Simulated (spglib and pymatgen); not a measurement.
A powder of LaSnRh is hexagonal.

Simulated powder pattern, Ag Kα, λ = 0.560885 Å (kinematic, ideal powder, no thermal factors, no anomalous dispersion; the 18 strongest lines at most, above 1 %, up to 2θ = 30°):

| 2θ (°) | I/Imax (%) |
|---|---|
| 11.44 | 90 |
| 12.47 | 100 |
| 13.10 | 52 |
| 14.87 | 27 |
| 15.15 | 29 |
| 15.18 | 32 |
| 17.89 | 10 |
| 19.45 | 19 |
| 20.10 | 32 |
| 21.31 | 19 |
| 22.79 | 8.1 |
| 22.98 | 33 |
| 23.54 | 9.1 |
| 24.05 | 9.8 |
| 24.45 | 11 |
| 24.96 | 14 |
| 27.50 | 8.8 |
| 28.84 | 7.2 |

What lattice and cell parameters give these lines?

Centring P, a = 7.5096 Å, b = 7.5096 Å, c = 4.2470 Å, α = 90.00°, β = 90.00°, γ = 120.00°. Lines: 11.44° (1 1 -2 1), 12.47° (2 0 -2 1), 13.10° (2 1 -3 0), 14.87° (3 0 -3 0), 15.15° (2 1 -3 1), 15.18° (0002), 17.89° (3 1 -4 0), 19.45° (3 1 -4 1), 20.10° (2 1 -3 2), 21.31° (3 0 -3 2), 22.79° (4 1 -5 0), 22.98° (3 2 -5 1), 23.54° (3 1 -4 2), 24.05° (4 1 -5 1), 24.45° (1 1 -2 3), 24.96° (2 0 -2 3), 27.50° (4 1 -5 2), 28.84° (5 1 -6 1). The structure behind the pattern has space group P-62m (No. 189); the lines alone need not fix it.

Structure: Materials Project mp-12378, relaxed with DFT. By spglib and pymatgen, symprec 0.01 Å.
